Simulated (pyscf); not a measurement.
One four-centre exchange on the singlet surface with elements of a group swapped. ωB97M-D3(BJ)/def2-TZVP, kcal/mol, from the separated reactants. Optimised with ωB97X-D3(BJ)/def2-SVP in PySCF.

```json
[
 {"step": "H₃Ge–GeH₃ + HCl → Cl–GeH₂–GeH₃ + H₂", "barrier": "37.6", "reaction energy": "-11.8", "imaginary mode (i cm⁻¹)": "866"},
 {"step": "H₃Si–GeH₃ + HCl -> Cl–SiH₂–GeH₃ + H₂", "barrier": "35.4", "reaction energy": "-16.5", "imaginary mode (i cm⁻¹)": "881"},
 {"step": "H₃Ge–SnH₃ + HCl -> Cl–SnH₂–GeH₃ + H₂", "barrier": "___", "reaction energy": "___", "imaginary mode (i cm⁻¹)": "1154"},
 {"step": "H₃Sn–SnH₃ + HF → F–SnH₂–SnH₃ + H₂", "barrier": "27.1", "reaction energy": "-8.5", "imaginary mode (i cm⁻¹)": "1094"},
 {"step": "H₃Si–GeH₃ + HCl -> H₃Si–GeH₂–Cl + H₂", "barrier": "36.4", "reaction energy": "-11.8", "imaginary mode (i cm⁻¹)": "822"},
 {"step": "H₃Sn–SnH₃ + HCl → Cl–SnH₂–SnH₃ + H₂", "barrier": "30.7", "reaction energy": "-16.4", "imaginary mode (i cm⁻¹)": "1181"}
]
```

Question: Complete the blanks.

Answer: 
- H₃Ge–SnH₃ + HCl -> Cl–SnH₂–GeH₃ + H₂, barrier: 30.2
- H₃Ge–SnH₃ + HCl -> Cl–SnH₂–GeH₃ + H₂, reaction energy: -16.6

Each row is the saddle that its search found. Elements up to Kr have no core potential and no relativistic terms here. Elements past Kr carry the def2 core potentials, without spin-orbit coupling.
